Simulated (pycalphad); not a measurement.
Computed with pycalphad from the COST 507 light-alloy database (1999), at 1 atm. The database dates from 1999; later assessments differ in places, in temperatures and in the compounds included. Amounts are mole fractions of atoms. Kinetics are ignored, which matters at the lower temperatures.

Give the equilibrium state of Al-25.65Ce (at.%) at 377 °C.

AL3_CEND, fraction 0.922, with 25.0 Ce at.%; AL2_CEND, fraction 0.078, with 33.3 Ce at.%.

Give the equilibrium state of Al-25.65Ce (at.%) at 1277 °C.


```
T = 1550.00 K, P = 101325 Pa, N = 1 mol of atoms
G = -126649 J/mol, H = 6513 J/mol, S = 85.91 J/(mol K)  (SER reference)
chemical potentials (J/mol): Al -94938, Ce -218567
phase             fraction      x(Al)      x(Ce)
LIQUID              0.5404     0.8089     0.1911
AL2_CEND            0.4596     0.6667     0.3333
```

Database names, with the compositions (at.%) that they take in these runs: AL2_CEND: Al 67 Ce 33; AL3_CEND: Al 75 Ce 25.
